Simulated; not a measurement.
The pair A = AsH3 (SMILES [AsH3]) (first 4 atoms), B = CH2F2 (SMILES FCF); geometry from B3LYP-D3(BJ)/def2-TZVP.
(charge 0, multiplicity 1):
| atom | x (Å) | y (Å) | z (Å) |
|---|---|---|---|
| As | -0.0930 | -0.0716 | 0.7753 |
| H | -0.2225 | -0.6241 | -0.6404 |
| H | 1.2733 | -0.7118 | 0.9751 |
| H | 0.5156 | 1.2342 | 0.2811 |
| F | 0.8554 | 1.2311 | 3.7489 |
| C | 0.1075 | 0.3416 | 4.4644 |
| F | 0.7651 | -0.8507 | 4.4863 |
| H | -0.8480 | 0.2051 | 3.9570 |
| H | 0.0153 | 0.7105 | 5.4870 |

Frozen-core correlation. Filled d and f shells under p-block atoms count as core. MP2 and its Hartree–Fock in aug-cc-pVTZ are density fitted.

Programs: an electronic-structure code (Gaussian orbitals).

The counterpoise-corrected interaction energy is E(AB) − E(A in the pair's basis) − E(B in the pair's basis). Total energies (hartree):

```json
[
 {"level": "HF/aug-cc-pVDZ", "AB": "-2473.8319837", "A in the pair's basis": "-2235.9006108", "B in the pair's basis": "-237.9316329"},
 {"level": "MP2/aug-cc-pVDZ", "AB": "-2474.5193829", "A in the pair's basis": "-2236.0321529", "B in the pair's basis": "-238.4852866"},
 {"level": "HF/aug-cc-pVTZ", "AB": "-2473.9719614", "A in the pair's basis": "-2235.9737075", "B in the pair's basis": "-237.9985558"},
 {"level": "MP2/aug-cc-pVTZ", "AB": "-2474.8251465", "A in the pair's basis": "-2236.1340925", "B in the pair's basis": "-238.6887084"},
 {"level": "CCSD(T)/aug-cc-pVDZ", "AB": "-2474.5828732", "A in the pair's basis": "-2236.0647780", "B in the pair's basis": "-238.5162284"}
]
```

Task: Work out the counterpoise-corrected interaction energy at the basis-set limit: extrapolate the MP2 correlation part as X⁻³, take Hartree–Fock from the larger set, and add the CCSD(T) − MP2 difference of aug-cc-pVDZ.

Result: 
1. Differences (1 hartree = 627.509 kcal/mol): HF/aug-cc-pVDZ 0.163; MP2/aug-cc-pVDZ -1.220; HF/aug-cc-pVTZ 0.189; MP2/aug-cc-pVTZ -1.472; CCSD(T)/aug-cc-pVDZ -1.171.
2. Correlation parts, MP2 less HF: -1.383 in aug-cc-pVDZ (X = 2), -1.661 in aug-cc-pVTZ (X = 3).
3. Limit (3³·(-1.661) − 2³·(-1.383))/(3³ − 2³) = -1.779; with HF/aug-cc-pVTZ it gives -1.589.
4. CCSD(T) less MP2 in aug-cc-pVDZ: 0.048.
Result: -1.54 kcal/mol, against -1.22 at MP2/aug-cc-pVDZ. It is an estimate of this method's limit, not of the exact value.

The program is a quantum-chemistry and plane-wave code.
